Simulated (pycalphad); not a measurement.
All values are pycalphad results on the COST 507 light-alloy database (1999) (1 atm), not direct measurements. The database dates from 1999; later assessments differ in places, in temperatures and in the compounds included. Diffusion is slow at the low end, where real alloys seldom reach equilibrium.

How does the equilibrium phase assembly of Al-21.4W (at.%) change on cooling from 1850 K to 500 K?


| T (K) | phases above | phases below |
|---|---|---|
| 1820.5 | LIQUID | AL2W + LIQUID |
| 1706.9 | AL2W + LIQUID | AL7W3 + LIQUID |
| 1648.3 | AL7W3 + LIQUID | AL77W23 + LIQUID |
| 1604.1 | AL77W23 + LIQUID | AL4W + AL77W23 |
| 1571.1 | AL4W + AL77W23 | AL4W + BCC_A2 |
Changes were sought between steps of 75 K, so a narrower field can be missed.

Database names, with the compositions (at.%) that they take in these runs: AL2W: Al 67 W 33; AL7W3: Al 70 W 30; AL77W23: Al 77 W 23; AL4W: Al 80 W 20. BCC_A2 is bcc.
